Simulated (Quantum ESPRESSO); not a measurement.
# PrYMg4: parallel moments in the primitive cell, part 2 of 2

Does PrYMg4 keep a moment from a parallel start?

Quantum ESPRESSO 7.5; PBE with U = 4.8 eV on Pr f (atomic projectors); plane waves with SSSP 1.3 efficiency PBE potentials, no spin-orbit coupling.

So far: Starting point; Run 1, typed as ferro +.

**3. Start 2: no spin polarisation**

pw.py

```python
from ase import Atoms
from ase.calculators.espresso import Espresso, EspressoProfile

atoms = Atoms(['Pr', 'Y', 'Mg', 'Mg', 'Mg', 'Mg'],
    cell=[[0.0, 4.31300918, 4.31300918],
         [4.31300918, 0.0, 4.31300918],
         [4.31300918, 4.31300918, 0.0]],
    scaled_positions=[[0.0, 0.0, 0.0],
         [0.75, 0.75, 0.75],
         [0.37510149, 0.37510149, 0.37510149],
         [0.87469554, 0.37510149, 0.37510149],
         [0.37510149, 0.37510149, 0.87469554],
         [0.37510149, 0.87469554, 0.37510149]],
    pbc=True)
input_data = {
    'control': {'calculation': 'scf', 'prefix': 'pwscf', 'outdir': './tmp', 'disk_io': 'nowf'},
    'system': {'ecutwfc': 50.0, 'nbnd': 25, 'occupations': 'smearing', 'smearing': 'gaussian', 'degauss': 0.01469973},
    'electrons': {'conv_thr': 1.2e-08, 'electron_maxstep': 150, 'mixing_beta': 0.3},
}
atoms.calc = Espresso(
    profile=EspressoProfile(command='mpirun -n 2 pw.x -nk 2', pseudo_dir='pseudo'),
    pseudopotentials={'Mg': 'Mg.pbe-n-kjpaw_psl.0.3.0.UPF', 'Y': 'Y_pbe_v1.uspp.F.UPF', 'Pr': 'Pr.paw.z_13.atompaw.wentzcovitch.v1.2.upf'},
    input_data=input_data,
    kpts=(4, 4, 4),
    koffset=(0, 0, 0),
    additional_cards=['HUBBARD {atomic}', 'U Pr-4f 4.8000'])
energy = atoms.get_potential_energy(force_consistent=True)
print(f'free energy: {energy:.6f} eV')
```

Launch:

```sh
> OMP_NUM_THREADS=1 python3 pw.py > pw.log
```

The program printed:

```text
[banner, memory and clock lines left out]
AssertionError: ((2, 0), 8)
(pw.x finished, but the reader of ASE stopped at the Hubbard occupations in its output; the numbers below come from pw.x itself.)

--- espresso.pwo ---
Program PWSCF v.7.5 starts

Warning: card &CELL ignored
Warning: card &FCP ignored
Warning: card &RISM ignored

     file Pr.paw.z_13.atompaw.wentzcovitch.v1.2.upf: wavefunction(s)  6S 0P 5D 0D 0F renormalized
     file Mg.pbe-n-kjpaw_psl.0.3.0.UPF: wavefunction(s)  3S renormalized
     Message from routine setup:
     using ibrav=0 with symmetry is DISCOURAGED, use correct ibrav instead

     bravais-lattice index     =            0
     lattice parameter (alat)  =      11.5264  a.u.
     unit-cell volume          =    1082.8486 (a.u.)^3
     number of atoms/cell      =            6
     number of atomic types    =            3
     number of electrons       =        32.00
     number of Kohn-Sham states=           25
     kinetic-energy cutoff     =      50.0000  Ry
     charge density cutoff     =     200.0000  Ry
     scf convergence threshold =      1.2E-08
     mixing beta               =       0.3000
     number of iterations used =            8  plain     mixing
     Exchange-correlation= SLA  PW   PBX  PBC
                           (   1   4   3   4   0   0   0)
     Hubbard projectors: atomic
     Hubbard parameters of DFT+U (Dudarev formulation) in eV:
     U(Pr-4f) =  4.8000

     Internal variables: lda_plus_u =T, lda_plus_u_kind = 0

     Internal variables: orbital_resolved =F, hub_pot_fix =F, apply_U = F

     celldm(1)=  11.526415  celldm(2)=   0.000000  celldm(3)=   0.000000
     celldm(4)=   0.000000  celldm(5)=   0.000000  celldm(6)=   0.000000

     crystal axes: (cart. coord. in units of alat)
               a(1) = (   0.000000   0.707107   0.707107 )
               a(2) = (   0.707107   0.000000   0.707107 )
               a(3) = (   0.707107   0.707107   0.000000 )

     reciprocal axes: (cart. coord. in units 2 pi/alat)
               b(1) = ( -0.707107  0.707107  0.707107 )
               b(2) = (  0.707107 -0.707107  0.707107 )
               b(3) = (  0.707107  0.707107 -0.707107 )

     PseudoPot. # 1 for Pr read from file:
     Pr.paw.z_13.atompaw.wentzcovitch.v1.2.upf
     Pseudo is Projector augmented-wave + core cor, Zval = 13.0

     PseudoPot. # 2 for Y  read from file:
     Y_pbe_v1.uspp.F.UPF
     Pseudo is Ultrasoft + core correction, Zval = 11.0

     PseudoPot. # 3 for Mg read from file:
     Mg.pbe-n-kjpaw_psl.0.3.0.UPF
     Pseudo is Projector augmented-wave + core cor, Zval =  2.0

     atomic species   valence    mass     pseudopotential
     Pr               13.00   140.90766     Pr( 1.00)
     Y                11.00    88.90584     Y ( 1.00)
     Mg                2.00    24.30500     Mg( 1.00)

     24 Sym. Ops. (no inversion) found

   Cartesian axes

     site n.     atom                  positions (alat units)
         1        Pr     tau(   1) = (   0.0000000   0.0000000   0.0000000  )
         2        Y      tau(   2) = (   1.0606602   1.0606602   1.0606602  )
         3        Mg     tau(   3) = (   0.5304736   0.5304736   0.5304736  )
         4        Mg     tau(   4) = (   0.5304736   0.8837400   0.8837400  )
         5        Mg     tau(   5) = (   0.8837400   0.8837400   0.5304736  )
         6        Mg     tau(   6) = (   0.8837400   0.5304736   0.8837400  )

     number of k points=     8  Gaussian smearing, width (Ry)=  0.0147
                       cart. coord. in units 2pi/alat
        k(    1) = (   0.0000000   0.0000000   0.0000000), wk =   0.0312500
        k(    2) = (   0.1767767   0.1767767  -0.1767767), wk =   0.2500000
        k(    3) = (  -0.3535534  -0.3535534   0.3535534), wk =   0.1250000
        k(    4) = (   0.3535534   0.0000000   0.0000000), wk =   0.1875000
        k(    5) = (  -0.1767767  -0.5303301   0.5303301), wk =   0.7500000
        k(    6) = (   0.0000000  -0.3535534   0.3535534), wk =   0.3750000
        k(    7) = (  -0.7071068   0.0000000   0.0000000), wk =   0.0937500
        k(    8) = (  -0.7071068   0.3535534   0.0000000), wk =   0.1875000

     Dense  grid:    51493 G-vectors     FFT dimensions: (  54,  54,  54)

     Check: negative core charge=   -0.000003

     Initial potential from superposition of free atoms

     starting charge      31.9844, renormalised to      32.0000

     negative rho (up, down):  4.593E-02 0.000E+00

     STARTING HUBBARD OCCUPATIONS:

     =================== HUBBARD OCCUPATIONS ===================
     ------------------------ ATOM    1 ------------------------
     Tr[ns(  1)] =   2.00000
     [... lines left out ...]
     Number of occupied Hubbard levels =    2.0000

     Atomic wfc used for Hubbard projectors are NOT orthogonalized

     Starting wfcs are   61 randomized atomic wfcs
     Checking if some PAW data can be deallocated...

     Self-consistent Calculation

     iteration #  1     ecut=    50.00 Ry     beta= 0.30
     Davidson diagonalization with overlap
     ethr =  1.00E-02,  avg # of iterations =  2.0

     =================== HUBBARD OCCUPATIONS ===================
     ------------------------ ATOM    1 ------------------------
     Tr[ns(  1)] =   0.19059
     [... lines left out ...]
     Number of occupied Hubbard levels =    0.1906

     negative rho (up, down):  4.548E-02 0.000E+00

     total energy              =    -729.23275704 Ry
     estimated scf accuracy    <       1.51438838 Ry

     iteration #  2     ecut=    50.00 Ry     beta= 0.30
     Davidson diagonalization with overlap
     ethr =  4.73E-03,  avg # of iterations =  3.2

     negative rho (up, down):  4.548E-02 0.000E+00

     total energy              =    -727.78177084 Ry
     estimated scf accuracy    <      96.98427094 Ry

     [... further iterations left out ...]

     iteration # 26     ecut=    50.00 Ry     beta= 0.30
     Davidson diagonalization with overlap
     ethr =  7.25E-10,  avg # of iterations =  1.5

     negative rho (up, down):  4.578E-02 0.000E+00

     total energy              =    -729.97619780 Ry
     estimated scf accuracy    <       0.00000003 Ry

     iteration # 27     ecut=    50.00 Ry     beta= 0.30
     Davidson diagonalization with overlap
     ethr =  8.42E-11,  avg # of iterations =  9.2

     negative rho (up, down):  4.578E-02 0.000E+00

     End of self-consistent calculation

     =================== HUBBARD OCCUPATIONS ===================
     ------------------------ ATOM    1 ------------------------
     Tr[ns(  1)] =   2.04379
     [... lines left out ...]
     Number of occupied Hubbard levels =    2.0438
     [... lines left out ...]
     the Fermi energy is     6.4652 ev

!    total energy              =    -729.97619784 Ry
     estimated scf accuracy    <          4.6E-09 Ry
     smearing contrib. (-TS)   =      -0.03216535 Ry
     internal energy E=F+TS    =    -729.94403249 Ry

     The total energy is F=E-TS. E is the sum of the following terms:
     one-electron contribution =     -71.17549002 Ry
     hartree contribution      =      47.22676974 Ry
     xc contribution           =     -40.07985133 Ry
     ewald contribution        =    -121.49683059 Ry
     Hubbard energy            =       0.29923355 Ry
     one-center paw contrib.   =    -544.71786385 Ry

     convergence has been achieved in  27 iterations
```

Elapsed: 1.9 min, on 2 MPI ranks of Intel Xeon Platinum 8175M at 2.50GHz (Skylake/Cascade Lake), shared host; peak memory 0.77 GiB; 3.7 min of CPU time.

Numbers from this step:

| Quantity | Value |
| --- | --- |
| smearing term TS | 0.4376 eV |
| final state | non-magnetic (no spin polarisation) |

**4. The states side by side**

An order is kept where moments of 0.15 μB or more survive with the typed signs; meshes match where a doubled cell samples the same k points as the first cell.

Orders:

```csv
start,final state,typed order kept,energy over the lowest (meV a seeded atom),largest site moment (μB),net moment (μB a cell of the first run),mesh matched,CPU time (s)
ferro +,ferromagnetic,yes,0,2.637,3.164,yes,402.1
no spin polarisation,non-magnetic,-,3491,0,0,yes,224
```

**5. Occupations of the corrected shells in the lowest state**

Occupations of the Hubbard shells:

```csv
block,type,shell,spin,electrons,occupation numbers
1,Pr,4f,up,2.577,0.001 0.003 0.003 0.003 0.855 0.855 0.855
1,Pr,4f,down,0.0119,0.001 0.001 0.001 0.001 0.002 0.002 0.002
```

**6. Summary of results**

| Quantity | Value |
| --- | --- |
| state found | ferromagnetic (from ferro +) |
| largest site moment | 2.64 μB |
| state without moments (under the same U) | 3491 meV a seeded atom higher |

**Reading.** Under a U the spinless run pays the Hubbard penalty of a partly filled shell, so its energy overstates what forming the moments gains. No opposed start was run, so this says nothing of the order that the crystal takes. Open 4f shells have many stationary orbital fillings, so the state need not be the lowest, and spin-only moments miss the orbital part. The smearing is not Fermi–Dirac, so its width is no temperature.

[Logs and program files are shortened in this print: banners, set-up blocks, solver, clock and traceback lines can be left out without a mark of their own.]

[Logs are printed without paths, hosts, clocks, repeated set-up lines and the standing remarks that a program may print on its own settings, such as how far it seeks lower states.]

[Hosts, paths, dates, database ids (printed as entryN), source tags and the programs' standing remarks are cut or masked in the printed files.]

[Where a cell is said to come from a database of computed structures, the database is the Materials Project.]
